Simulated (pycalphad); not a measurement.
## Phase fractions of W-23.86Al (wt.%)

CALPHAD calculation (pycalphad, COST 507 light-alloy database (1999)), 1 atm. These are 1990s assessments: newer ones move some temperatures and phases. Phase fractions are per mole of atoms. Diffusion is slow at the low end, where real alloys seldom reach equilibrium.

| T (°C) | LIQUID | BCC_A2 | AL2W | AL7W3 | AL4W |
|---|---|---|---|---|---|
| 2277 | 1.000 | - | - | - | - |
| 2177 | 0.986 | 0.014 | - | - | - |
| 2077 | 0.963 | 0.037 | - | - | - |
| 1977 | 0.942 | 0.058 | - | - | - |
| 1877 | 0.923 | 0.077 | - | - | - |
| 1777 | 0.905 | 0.095 | - | - | - |
| 1677 | 0.888 | 0.112 | - | - | - |
| 1577 | 0.128 | - | 0.872 | - | - |
| 1477 | 0.106 | - | 0.894 | - | - |
| 1377 | - | - | 0.570 | 0.430 | - |
| 1277 | - | 0.185 | - | - | 0.815 |
| 1177 | - | 0.180 | - | - | 0.820 |
| 1077 | - | 0.176 | - | - | 0.824 |
| 977 | - | 0.172 | - | - | 0.828 |
| 877 | - | 0.169 | - | - | 0.831 |
| 777 | - | 0.166 | - | - | 0.834 |
| 677 | - | 0.163 | - | - | 0.837 |
| 577 | - | 0.161 | - | - | 0.839 |
| 477 | - | 0.159 | - | - | 0.841 |
| 377 | - | 0.156 | - | - | 0.844 |
| 277 | - | 0.154 | - | - | 0.846 |

Database names, with the compositions (at.%) that they take in these runs: AL2W: Al 67 W 33; AL7W3: Al 70 W 30; AL4W: Al 80 W 20. BCC_A2 is bcc.
